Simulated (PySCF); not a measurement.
Gas-phase reaction: CHClF2 + 5 CH2Cl + HF ⇌ 3 CHCl2F + 3 CH3

Energies from PySCF, thermal terms from the rigid-rotor harmonic-oscillator model, ideal gas at 1 bar. † marks an energy on the PBE0/def2-TZVP geometry and frequencies; other levels use their own. MP2 freezes the core. Open shells (unrestricted): CH2Cl (multiplicity 2), CH3 (multiplicity 2); the rest are closed-shell singlets. B3LYP is the form with VWN-RPA correlation. CH2Cl: computed as isolated molecules; such fragments, hydroxides, amides, oligomers or adducts are transient or little studied in the gas. MP2 isn't extrapolated to the basis-set limit.

```json
[
 {"level": "B3LYP/def2-TZVP†", "ΔH°(298 K), kJ": "-206"},
 {"level": "MP2/def2-TZVPP†", "ΔH°(298 K), kJ": "-261"},
 {"level": "PBE/def2-TZVP†", "ΔH°(298 K), kJ": "[?]"},
 {"level": "PBE0/def2-TZVP", "ΔH°(298 K), kJ": "-214"},
 {"level": "LDA/def2-TZVP†", "ΔH°(298 K), kJ": "[?]"},
 {"level": "ωB97X-V/def2-TZVP†", "ΔH°(298 K), kJ": "[?]"}
]
```

Question: Complete the blanks.

Answer: 
- PBE/def2-TZVP†, ΔH°(298 K), kJ: -220
- LDA/def2-TZVP†, ΔH°(298 K), kJ: -267
- ωB97X-V/def2-TZVP†, ΔH°(298 K), kJ: -237
